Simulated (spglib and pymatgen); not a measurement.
```cif
data_Au2Li6
_chemical_formula_sum 'Li6 Au2'
_space_group_name_H-M_alt 'I4/mmm'
_space_group_IT_number 139
_space_group_name_Hall '-I 4 2'
_cell_length_a 4.05210
_cell_length_b 4.05210
_cell_length_c 7.60214
_cell_angle_alpha 90.000
_cell_angle_beta 90.000
_cell_angle_gamma 90.000
loop_
_atom_site_label
_atom_site_type_symbol
_atom_site_symmetry_multiplicity
_atom_site_Wyckoff_symbol
_atom_site_fract_x
_atom_site_fract_y
_atom_site_fract_z
_atom_site_occupancy
Li1 Li 4 d 0.00000 0.50000 0.25000 1
Li2 Li 2 b 0.00000 0.00000 0.50000 1
Au1 Au 2 a 0.00000 0.00000 0.00000 1
```

Task: How many optical modes are there at Γ, of which symmetry, and which show in IR and Raman spectra?

Result: Point group 4/mmm, 4 atoms in the primitive cell, 12 modes. Γ = B1g + Eg + 3A2u + 3Eu. Acoustic: A2u + Eu. IR active: 2A2u + 2Eu. Raman active: B1g + Eg. Silent: none. (Labels as in phonopy's character tables, standard setting.)

The structure is the DFT-relaxed one (GGA, GGA+U or r2SCAN) of Materials Project entry mp-1185200. Worked out with spglib and pymatgen to 0.01 Å.
